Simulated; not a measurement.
# Computed paths: Ge vacancy in Ti2GeC (P6_3/mmc), neutral cell

Defect migration in Ti2GeC (P6_3/mmc): Ge vacancy, neutral cell. These are PBE, PAW (plane waves to 420 eV) values and carry that method's errors.

Settings: 72 host sites, the relaxed PBE lattice, a 2×2×1 k-point mesh through Γ, smearing 0.10 eV, spin-restricted, no image-charge correction. No zero-point or tunnelling terms. Forms of the defect that were not tried may lie lower.

Barriers: single points on a 3×3×3 k-point mesh shifted by half a step along c at the bands' geometries.

| Route | Start site over the lowest site run (eV) | Hop (Å) | Forward barrier (eV) | Backward barrier (eV) | Neighbours at the start | Neighbours at the saddle | Saddle order | Forward, on the band's own sampling (eV) |
|---|---|---|---|---|---|---|---|---|
| a nearby Ge atom hops onto the vacant site | 0.00 | 2.91 | 0.73 | 0.73 | Ge at 2.98, Ge at 3.02, Ge at 3.13, Ge at 3.14, Ge at 3.27; 2 Ti at 2.71, 2 Ti at 2.76, 2 Ti at 2.79 Å | Ge at 2.55, Ge at 2.96; 2 Ti at 2.54, 4 Ti at 2.95 Å | not checked, on a symmetry element | 0.73 |

Paths come from CI-NEB runs.  A band can be held on a symmetry element, so unchecked saddle points there may be too high.

The whole set of runs took around 0.7 core-hours (rough).
